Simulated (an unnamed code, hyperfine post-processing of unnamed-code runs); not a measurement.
**Fermi-contact shifts in Na2ZrCoP4O14**

How far does Co shift the 31P, 23Na and 17O resonances of Na2ZrCoP4O14 at 330 K?

Program: the unnamed code. Level of theory: DFT, PBEsol+U, plane-wave PAW, default files (PAW set soft_2), collinear spin, scalar-relativistic. Results are calculated unless marked as measured.

### Step 1. The starting structure

The cell holds 22 atoms: 1 Zr, 1 Co, 4 P, 2 Na and 14 O. Cell: a = 6.620 Å, b = 6.632 Å, c = 6.977 Å, α = 66.4°, β = 85.4°, γ = 82.3°.

The cell is a computed entry of the Materials Project; it need not be the form that is stable at ambient conditions. The atoms were relaxed beforehand at this level of theory at fixed cell, with all moments parallel.

### Step 2. Saturated spin state

The hyperfine field is read from the state with all Co moments parallel, which stands for the saturated paramagnet. A Hubbard U holds the open shell closer to the ion than the plain functional does, which changes how much spin reaches the ligands.

The input, input.yaml:

```yaml
crystal:
  lattice:
    - [6.620008, 0.0, 0.0]
    - [0.892989, 6.571168, 0.0]
    - [0.56345, 2.742162, 6.39074]
  atoms:
    - { symbol: Zr, position: [0.0052448111, 0.9749551067, 0.0061291424] }
    - { symbol: Co, position: [0.6893914592, 0.7798543345, 0.4641694039], spin: 3.0 }
    - { symbol: P, position: [0.7279507356, 0.2403423496, 0.5649019335] }
    - { symbol: P, position: [0.4909645172, 0.1166122744, 0.9768976941] }
    - { symbol: P, position: [0.9686276683, 0.5380627517, 0.8619501721] }
    - { symbol: P, position: [0.2171766034, 0.6789282465, 0.4529988419] }
    - { symbol: Na, position: [0.5391018594, 0.5754092804, 0.0927636758] }
    - { symbol: Na, position: [0.271575695, 0.1790611576, 0.401471826] }
    - { symbol: O, position: [0.9727984845, 0.2925642352, 0.0115521078] }
    - { symbol: O, position: [0.3733845984, 0.8158563602, 0.4771793213] }
    - { symbol: O, position: [0.742137139, 0.4814464175, 0.4209975162] }
    - { symbol: O, position: [0.4228135136, 0.2783219213, 0.0730012166] }
    - { symbol: O, position: [0.0229654259, 0.8364165017, 0.3399147169] }
    - { symbol: O, position: [0.134027634, 0.5330199606, 0.6852128638] }
    - { symbol: O, position: [0.9231775869, 0.131809876, 0.6971635835] }
    - { symbol: O, position: [0.038424176, 0.6769344649, 0.9711874242] }
    - { symbol: O, position: [0.6829506629, 0.9514106926, 0.0778643144] }
    - { symbol: O, position: [0.6668243995, 0.0994519145, 0.4589371784] }
    - { symbol: O, position: [0.3195742162, 0.9774093743, 0.9735503307] }
    - { symbol: O, position: [0.7601281461, 0.6355980439, 0.7697305121] }
    - { symbol: O, position: [0.2938952586, 0.5213439624, 0.353316254] }
    - { symbol: O, position: [0.5489664091, 0.2483917734, 0.7360079702] }
magnetization:
  spin_polarized: true
kpoints:
  mp_grid: { grid: [4, 4, 4] }
scf:
  lower_state_search: "off"
  occupations: { method: fermi_dirac, width: 0.02 }
hamiltonian:
  xc: pbesol
  hubbard: [{ species: Co, l: d, u_eff: 3.3 }]
output:
  efg:
    contact_densities: true
    quadrupole_moments_barn: { Zr: -0.176, Co: 0.42, Na: 0.104, O: -0.02558 }
  forces: false
  write_density: true
  write_potential: true
  elf: true
  volumetric_format: npy
```

Command:

```bash
$ dft run input.yaml --threads 8 --pin off --max-ram 16384MiB --backend cpu --events-out ev --progress --plain --runs-dir out
```

Numbers of over 12 decimals in the logs are rounded to 6 here.

Output:

```text
[a pick of lines, long numbers rounded; other set-up, energy and force rows are left out]
Functional definition: PBEsol
Crystal: 22 atoms, lattice volume = 278.005 Å³
Basis set: ecut = 420 eV, 5435 PW (Γ)
Symmetry: 1 space group operations
Magnetic group: BNS 1.1 (UNI 1), of the structure as read, at distance tolerance 6.5e-5 Å
k-points: 36 of 64 (time reversal used)
Functional: x = pbesol(κ = 0.804, μ = 0.123457), c = pbesol(β = 0.046)
SCF iter   1: F=—  HF=-23022.185246 eV  |F-HF|=—  |Δ(HF+E_count)|=         —  Δρ=2.03e-1 (↑6.21e-2 ↓2.03e-1)  dr2=1.92e2  dr2_m=1.64e1  M=0.170 μB ∫|m|=0.254 μB  β_m=0.30  ethr=3.10e-3  ⟨swp⟩=7.1  Hψ=31836  notcnv=0  defer=314
preconditioner: auto → Kerker (q_TF=auto, 2.464 Å⁻¹)  [metal: Δε(μ)=0.003 eV  Ē_g=15.037 eV  σ=0.020 eV  W_gap=0.03  n_scr=68 (ndim 8)  ℏωp=24.3 eV  f_vac=0.039  D(μ)=21.06/eV (n_scr^D=234)]
SCF iter   2: F=—  HF=-23004.582058 eV  |F-HF|=—  |Δ(HF+E_count)|=    1.76e1  Δρ=5.12e-2 (↑4.98e-2 ↓5.12e-2)  dr2=2.07e1  dr2_m=2.29e-1  M=3.000 μB ∫|m|=3.033 μB  β_m=0.30  ethr=3.10e-3  ⟨swp⟩=3.6  Hψ=15898  notcnv=0  defer=1117
SCF iter   3: F=—  HF=-23001.266008 eV  |F-HF|=—  |Δ(HF+E_count)|=    3.32e0  Δρ=3.47e-2 (↑2.75e-2 ↓3.47e-2)  dr2=9.94e0  dr2_m=3.41e-1  M=3.000 μB ∫|m|=3.020 μB  β_m=0.30  ethr=3.10e-3  ⟨swp⟩=2.7  Hψ=14212  notcnv=0  defer=1238
SCF iter   4: F=—  HF=-22999.823420 eV  |F-HF|=—  |Δ(HF+E_count)|=    1.44e0  Δρ=1.83e-2 (↑1.57e-2 ↓1.83e-2)  dr2=3.20e0  dr2_m=1.53e-1  M=3.000 μB ∫|m|=3.018 μB  β_m=0.30  ethr=3.10e-3  ⟨swp⟩=3.0  Hψ=14438  notcnv=0  defer=1275
SCF iter   5: F=—  HF=-22999.687293 eV  |F-HF|=—  |Δ(HF+E_count)|=   1.36e-1  Δρ=1.22e-2 (↑8.93e-3 ↓1.22e-2)  dr2=1.59e0  dr2_m=1.12e-1  M=3.000 μB ∫|m|=3.032 μB  β_m=0.44  ethr=2.12e-3  ⟨swp⟩=2.6  Hψ=10450  notcnv=0  defer=1274
SCF iter   6: F=—  HF=-22999.871207 eV  |F-HF|=—  |Δ(HF+E_count)|=   1.84e-1  Δρ=7.29e-3 (↑5.43e-3 ↓7.29e-3)  dr2=9.63e-1  dr2_m=3.32e-2  M=3.000 μB ∫|m|=3.033 μB  β_m=0.72  ethr=1.06e-3  ⟨swp⟩=2.5  Hψ=8672  notcnv=0  defer=1276
SCF iter   7: F=—  HF=-22999.779551 eV  |F-HF|=—  |Δ(HF+E_count)|=   9.17e-2  Δρ=2.90e-3 (↑2.61e-3 ↓2.90e-3)  dr2=2.86e-1  dr2_m=1.73e-3  M=3.000 μB ∫|m|=3.034 μB  β_m=0.81  ethr=6.38e-4  ⟨swp⟩=3.7  Hψ=11787  notcnv=0  defer=1276
SCF iter   8: F=—  HF=-22999.738936 eV  |F-HF|=—  |Δ(HF+E_count)|=   4.06e-2  Δρ=2.86e-3 (↑2.18e-3 ↓2.86e-3)  dr2=1.31e-1  dr2_m=1.56e-3  M=3.000 μB ∫|m|=3.031 μB  β_m=0.90  ethr=1.90e-4  ⟨swp⟩=3.0  Hψ=9812  notcnv=0  defer=1276
SCF iter   9: F=—  HF=-22999.721344 eV  |F-HF|=—  |Δ(HF+E_count)|=   1.76e-2  Δρ=1.79e-3 (↑8.46e-4 ↓1.79e-3)  dr2=1.95e-2  dr2_m=1.15e-3  M=3.000 μB ∫|m|=3.033 μB  β_m=0.94  ethr=8.68e-5  ⟨swp⟩=2.8  Hψ=10026  notcnv=0  defer=1279
preconditioner: auto → Resta (q_TF=auto, 2.464 Å⁻¹)  ε∞=3.4  [insulator: Δε(μ)=2.900 eV  Ē_g=16.950 eV  σ=0.020 eV  W_gap=1.00  n_scr=68 (ndim 8)  ℏωp=26.1 eV  f_vac=0.125  D(μ)=0.00/eV (n_scr^D=0)  ε∞_Penn≈3.4]
SCF iter  10: F=—  HF=-22999.724422 eV  |F-HF|=—  |Δ(HF+E_count)|=   3.08e-3  Δρ=1.14e-3 (↑7.51e-4 ↓1.14e-3)  dr2=4.62e-3  dr2_m=6.12e-4  M=3.000 μB ∫|m|=3.034 μB  β_m=0.97  ethr=1.29e-5  ⟨swp⟩=3.0  Hψ=12442  notcnv=0  defer=1279
[...]
SCF iter  33: F=—  HF=-22999.755161 eV  |F-HF|=—  |Δ(HF+E_count)|=   3.37e-5  Δρ=7.33e-5 (↑1.96e-5 ↓7.33e-5)  dr2=5.60e-6  dr2_m=3.35e-6  M=3.000 μB ∫|m|=3.036 μB  β_m=0.69  ethr=5.35e-9  ⟨swp⟩=3.1  Hψ=13301  notcnv=0  defer=1279
SCF iter  34: F=—  HF=-22999.755197 eV  |F-HF|=—  |Δ(HF+E_count)|=   3.61e-5  Δρ=4.29e-5 (↑1.18e-5 ↓4.29e-5)  dr2=2.58e-6  dr2_m=1.07e-6  M=3.000 μB ∫|m|=3.036 μB  β_m=0.74  ethr=3.71e-9  ⟨swp⟩=2.5  Hψ=11592  notcnv=0  defer=1279
SCF iter  35: F=—  HF=-22999.755209 eV  |F-HF|=—  |Δ(HF+E_count)|=   1.23e-5  Δρ=2.43e-5 (↑1.44e-5 ↓2.43e-5)  dr2=1.89e-6  dr2_m=2.45e-7  M=3.000 μB ∫|m|=3.036 μB  β_m=0.63  ethr=1.71e-9  ⟨swp⟩=3.0  Hψ=12135  notcnv=0  defer=1279
[...]
electrostatic potential = -619.737255 V   contact ρ = 2142.470964 e/Å³   contact ρ_s (e/Å³): all electrons +0.017960, valence +0.022363
  atom  10  O  V_zz =    +9.177665   η = 0.2157   by run symmetry: allowed   C_q = -5.6766 MHz
            electrostatic potential = -620.195496 V   contact ρ = 2142.573566 e/Å³   contact ρ_s (e/Å³): all electrons +0.478849, valence +0.515947
  atom  11  O  V_zz =    +9.857344   η = 0.2538   by run symmetry: allowed   C_q = -6.0970 MHz
            electrostatic potential = -620.313981 V   contact ρ = 2142.721522 e/Å³   contact ρ_s (e/Å³): all electrons +0.452515, valence +0.490727
  atom  12  O  V_zz =    +7.799800   η = 0.1489   by run symmetry: allowed   C_q = -4.8243 MHz
            electrostatic potential = -620.843311 V   contact ρ = 2143.421808 e/Å³   contact ρ_s (e/Å³): all electrons -0.000369, valence -0.000047
  atom  13  O  V_zz =    +8.660590   η = 0.4714   by run symmetry: allowed   C_q = -5.3568 MHz
            electrostatic potential = -619.476941 V   contact ρ = 2142.703966 e/Å³   contact ρ_s (e/Å³): all electrons +0.263620, valence +0.288974
  atom  14  O  V_zz =   +13.910634   η = 0.2892   by run symmetry: allowed   C_q = -8.6040 MHz
            electrostatic potential = -618.772726 V   contact ρ = 2140.863487 e/Å³   contact ρ_s (e/Å³): all electrons +0.001866, valence +0.003537
  atom  15  O  V_zz =    +8.840359   η = 0.3890   by run symmetry: allowed   C_q = -5.4680 MHz
[...]
atom  16  O  V_zz =    +9.129102   η = 0.1478   by run symmetry: allowed   C_q = -5.6465 MHz
[...]
atom  17  O  V_zz =    +8.673006   η = 0.3240   by run symmetry: allowed   C_q = -5.3644 MHz
[...]
atom  18  O  V_zz =    +9.838586   η = 0.0627   by run symmetry: allowed   C_q = -6.0854 MHz
            electrostatic potential = -620.419019 V   contact ρ = 2142.666382 e/Å³   contact ρ_s (e/Å³): all electrons +0.458140, valence +0.496476
  atom  19  O  V_zz =    +8.823105   η = 0.0629   by run symmetry: allowed   C_q = -5.4573 MHz
            electrostatic potential = -619.478696 V   contact ρ = 2142.432730 e/Å³   contact ρ_s (e/Å³): all electrons +0.000269, valence +0.001029
  atom  20  O  V_zz =    +8.705280   η = 0.6083   by run symmetry: allowed   C_q = -5.3844 MHz
            electrostatic potential = -620.079816 V   contact ρ = 2142.865657 e/Å³   contact ρ_s (e/Å³): all electrons +0.494712, valence +0.542728
  atom  21  O  V_zz =    +7.821144   η = 0.2795   by run symmetry: allowed   C_q = -4.8375 MHz
            electrostatic potential = -620.956417 V   contact ρ = 2143.127555 e/Å³   contact ρ_s (e/Å³): all electrons +0.000287, valence +0.001944
  atom  22  O  V_zz =   +13.590846   η = 0.3294   by run symmetry: allowed   C_q = -8.4062 MHz
            electrostatic potential = -618.898294 V   contact ρ = 2141.214832 e/Å³   contact ρ_s (e/Å³): all electrons +0.009451, valence +0.012905
--- Band table (eV; the first three rows and the last of 72) ---
  k-point 0 ↑: bands = ["-90.7850", "-54.5989", "-54.1035", "-53.8588", "-44.0562", "-43.9826", "-43.8607", "-22.1079", "-22.0938", "-22.0643", "-16.8557", "-16.6564", "-16.1883", "-16.1798", "-16.1573", "-16.1096", "-16.0860", "-16.0833", "-15.4531", "-15.3668", "-14.3072", "-14.0936", "-13.5164", "-13.4846", "-13.4684", "-13.3700", "-13.2296", "-13.1349", "-13.0369", "-12.9052", "-5.7350", "-5.4999", "-3.4903", "-3 [...]
  k-point 1 ↑: bands = ["-90.7850", "-54.5989", "-54.1035", "-53.8588", "-44.0562", "-43.9826", "-43.8607", "-22.1079", "-22.0940", "-22.0643", "-16.8370", "-16.6681", "-16.1813", "-16.1787", "-16.1504", "-16.1078", "-16.0870", "-16.0806", "-15.4915", "-15.3877", "-14.2688", "-14.1021", "-13.5228", "-13.4910", "-13.4430", "-13.3707", "-13.2330", "-13.1364", "-13.0346", "-12.9039", "-5.7546", "-5.5356", "-3.3959", "-3 [...]
  k-point 2 ↑: bands = ["-90.7849", "-54.5989", "-54.1035", "-53.8588", "-44.0562", "-43.9826", "-43.8607", "-22.1079", "-22.0942", "-22.0643", "-16.8155", "-16.6826", "-16.1796", "-16.1725", "-16.1423", "-16.1054", "-16.0882", "-16.0769", "-15.5306", "-15.4088", "-14.2335", "-14.1062", "-13.5261", "-13.5005", "-13.4178", "-13.3732", "-13.2375", "-13.1375", "-13.0324", "-12.9022", "-5.7759", "-5.5673", "-3.2826", "-3 [...]
  k-point 35 ↓: bands = ["-87.5389", "-51.1844", "-50.9549", "-50.8768", "-44.0561", "-43.9825", "-43.8593", "-22.1124", "-22.0923", "-22.0695", "-16.7507", "-16.6475", "-16.2047", "-16.1864", "-16.1422", "-16.1023", "-16.0892", "-16.0763", "-15.3421", "-15.2604", "-14.1468", "-14.0324", "-13.8643", "-13.7319", "-13.4322", "-13.3311", "-13.2175", "-13.0777", "-12.9649", "-12.9358", "-5.6451", "-5.4214", "-2.9052", "- [...]
Occupation matrices written to <dir>
[key lines of the parts left out:]
SCF converged after 40 iterations
Magnetization: 3.0000 μB (77.0000 up, 74.0000 down)
Free energy (F): -22999.755212 eV
Fermi energy:    6.163801 eV
```

The job ended after 2.3 min (8 threads of Arm Neoverse V1, shared host; peak memory 2.5 GiB).

The cell holds 3.00 μB on 1 Co, so S = 1.50. The contact field is B = (2μ₀/3) μB ρ_s, 7.769 T for 1 e/Å³, and A_iso = γB/(2πS) sums over all ions. The valence part leaves out the polarisation of the shells that the files keep in the core (H has none; for Li and Na most or all inner electrons count as valence):

```csv
site,atom,atoms in cell,links to Co,field (T),valence part (T),A_iso (MHz)
P(1),3,1,2 Co through links of 134° (1) and 145° (1),1.67,1.64,19.2
P(2),4,1,1 Co through links of 117° (1),-0.0102,-0.00883,-0.117
P(3),5,1,1 Co through links of 128° (1),0.487,0.481,5.60
P(4),6,1,2 Co through links of 124 to 132° (2),0.764,0.750,8.79
Na(1),7,1,"2 Co through links of 88° (1), 102° (1) and 131° (1)",0.0227,0.0221,0.170
Na(2),8,1,1 Co through links of 95° (1) and 107° (1),0.00486,0.00502,0.0365
O(1),9,1,no Co within 3.2 Å,0.140,0.174,-0.537
O(2),10,1,bonded to 1 Co at 2.07 Å,3.72,4.01,-14.3
O(3),11,1,bonded to 1 Co at 2.10 Å,3.52,3.81,-13.5
O(4),12,1,no Co within 3.2 Å,-0.00286,-3.6e-4,0.0110
O(5),13,1,bonded to 1 Co at 2.33 Å,2.05,2.25,-7.88
O(6),14,1,no Co within 3.2 Å,0.0145,0.0275,-0.0558
O(7),15,1,no Co within 3.2 Å,-4.9e-4,0.00699,0.00190
O(8),16,1,no Co within 3.2 Å,0.0736,0.105,-0.283
O(9),17,1,bonded to 1 Co at 2.47 Å,1.31,1.46,-5.06
O(10),18,1,bonded to 1 Co at 2.09 Å,3.56,3.86,-13.7
O(11),19,1,no Co within 3.2 Å,0.00209,0.00799,-0.00805
O(12),20,1,bonded to 1 Co at 2.02 Å,3.84,4.22,-14.8
O(13),21,1,no Co within 3.2 Å,0.00223,0.0151,-0.00858
O(14),22,1,no Co within 3.2 Å,0.0734,0.100,-0.283
Zr,1,1,1 Co through links of 100 to 105° (2),-0.0278,-0.0136,0.0736
```

Spin density in the ab plane at fractional z = 0.453, with atoms of Co and P and O within 0.2 Å of it.

Ten even steps from '0' (0.0 e/Å³) to '9' (7.2 e/Å³), each cell a mean:
```
000000000000000000
000000000000000000
000000000001310000
000000000002950000
000000000000430000
000000000000000000
000000000000000000
000000000000000000
000000000000000000
000000000000000000
000000000000000000
000000000000000000
000000000000000000
000000000000000000
000000000000000000
000000000000000000
000000000000000000
000000000000000000
```
Columns run along a (6.6 Å), rows up along b (6.6 Å). Atoms in or near the plane, at fractional coordinates: Co at (0.69, 0.78), P at (0.22, 0.68), O at (0.37, 0.82), O at (0.67, 0.10).

No flip was run. Θ = 0 is used.

### Step 3. Cost against result

Spin transfer to the ligands hangs on how far the functional delocalises the open shell, so other levels show how much the fields depend on it.

Contact fields (T) with all moments parallel; times on 8 threads of Arm Neoverse V1, shared host. Each level takes the cutoff that its files ask for.

```csv
level,moment (μB),time,P(1),P(2),P(3),P(4),Na(1),Na(2)
PBEsol +U Co 3.3 eV,3.00,2.3 min,1.67,-0.0102,0.487,0.764,0.0227,0.00486
r2SCAN +U Co 2.5 eV,3.00,9.6 min,1.57,-0.0275,0.454,0.737,0.0174,-0.00131
LDA +U Co 5 eV,3.00,4.7 min,1.52,-0.0186,0.428,0.674,0.0193,0.00330
```

### Step 4. From fields to shifts

The shift is δ = B · g μB (S + 1) / (3 k_B (T − Θ)) with g = 2; at 330 K and Θ = 0 K one tesla gives 3392 ppm. The anisotropy is a sum over point dipoles on the Co ions, scaled alike; on atoms bound to Co, spin in their own p shell adds an anisotropy that this leaves out.

```csv
site,nucleus,δ_iso (ppm),reduced anisotropy (ppm),asymmetry
P(1),31P,5670,814,0.13
P(2),31P,-34,405,0.15
P(3),31P,1650,490,0.18
P(4),31P,2590,845,0.11
Na(1),23Na,77,365,0.52
Na(2),23Na,16,393,0.63
O(1),17O,473,241,0.34
O(2),17O,12600,2240,0.02
O(3),17O,11900,2130,0.01
O(4),17O,-9.7,327,0.17
O(5),17O,6950,1560,0.03
O(6),17O,49,493,0.35
O(7),17O,-1.7,230,0.61
O(8),17O,250,-224,0.87
O(9),17O,4460,1290,0.09
O(10),17O,12100,2180,0.01
O(11),17O,7.1,-181,0.81
O(12),17O,13000,2300,0.02
O(13),17O,7.6,308,0.94
O(14),17O,249,387,0.57
Zr,91Zr,-94,325,0.34
```

The reduced anisotropy is δ_zz − δ_iso, with zz the principal value farthest from δ_iso. The Weiss constant adds its own doubt: exchange couplings from semilocal functionals with a U can miss even their sign, and a Θ lower by 100 K would lower every shift by 23 %.

31P MAS at 7.05 T (121.6 MHz), 30 kHz, 330 K; contact and dipolar shift alone, no orbital or quadrupolar part; lines under 1.5 % of the strongest are left out. Lines of the NMR spectrum (strongest = 100):

```csv
position (ppm),label,intensity
-527.8,P(2) -2,1.8
-281.1,P(2) -1,25
-34.5,P(2) centre,100
212.2,P(2) +1,16
458.9,P(2) +2,6.1
1158.6,P(3) -2,3.0
1405.3,P(3) -1,34
1651.9,P(3) centre,83
1852.1,P(4) -3,2.0
1898.6,P(3) +1,19
2098.8,P(4) -2,15
2145.2,P(3) +2,9.2
2345.5,P(4) -1,54
2592.1,P(4) centre,32
2838.8,P(4) +1,15
3085.4,P(4) +2,22
3332.1,P(4) +3,6.8
3578.8,P(4) +4,2.3
4930.3,P(1) -3,1.8
5177.0,P(1) -2,13
5423.6,P(1) -1,54
5670.3,P(1) centre,35
5917.0,P(1) +1,16
6163.6,P(1) +2,21
6410.3,P(1) +3,6.1
6657.0,P(1) +4,2.0
```

23Na MAS at 7.05 T (79.4 MHz), 30 kHz, 330 K; contact and dipolar shift alone, no orbital or quadrupolar part; lines under 1.5 % of the strongest are left out. Lines of the NMR spectrum (strongest = 100):

```csv
position (ppm),label,intensity
-361.1,Na(2) -1,9.1
-300.7,Na(1) -1,7.8
16.5,Na(2) centre,97
77.0,Na(1) centre,100
394.1,Na(2) +1,7.7
454.6,Na(1) +1,6.5
771.7,Na(2) +2,1.6
```

### Step 5. Outcome

- spin of Co: 1.50
- 31P contact shift at 330 K, Θ = 0 K: 5670, -34, 1650, 2590 ppm
- 23Na contact shift at 330 K, Θ = 0 K: 77, 16 ppm
- 91Zr contact shift at 330 K, Θ = 0 K: -94 ppm

In words: At 330 K the Co moments shift 31P on P(1) by 5670 ppm, 31P on P(2) by -34 ppm, 31P on P(3) by 1650 ppm, 31P on P(4) by 2590 ppm, 23Na on Na(1) by 77 ppm and 23Na on Na(2) by 16 ppm, scaled with a pure Curie law. No Weiss constant was computed, so the shifts are given for a pure Curie law; each 30 K of Θ would move them by about 9 %. Over the levels shown that keep the moment, the field at P(1) runs from 1.52 T (LDA +U Co 5 eV) to 1.67 T (PBEsol +U Co 3.3 eV); among the sites in the table it changes sign at Na(2). On Na(2) the levels differ even in sign, so neither size nor sign of that shift is settled. 1 further run of this session (trial settings, or flips that did not finish) is not shown. The shift of P(2) is negative: the spin density at the nucleus is opposite to the Co moments, the mark of spin polarisation outweighing delocalisation. All this holds only well above the ordering temperature and the strongest exchange, neither of which is computed. The orbital (chemical) shift and the pseudocontact shift from g anisotropy are not included. The moment is taken as spin only; Co in this state can carry an orbital part, which raises the real effective moment. For anions bound to the magnetic ion the point-dipole anisotropy lacks the spin in their own p orbitals, and their lines are broad and relax fast. On O(4), O(6), O(7), O(8), O(11) and O(13) and others total and valence fields differ by over a quarter of the total (by up to 15 times the total); that core part hangs on the functional and on the program's treatment of the cores, and where it exceeds the total neither size nor sign of the shift is settled. The dipole sum is for a spherical crystallite; bulk susceptibility, which broadens real lines, and quadrupolar couplings are left out.

[Logs are printed without paths, hosts, clocks, repeated set-up lines and the standing remarks that a program may print on its own settings, such as how far it seeks lower states.]

[Hosts, paths, dates, database ids (printed as entryN), source tags and the programs' standing remarks are cut or masked in the printed files.]
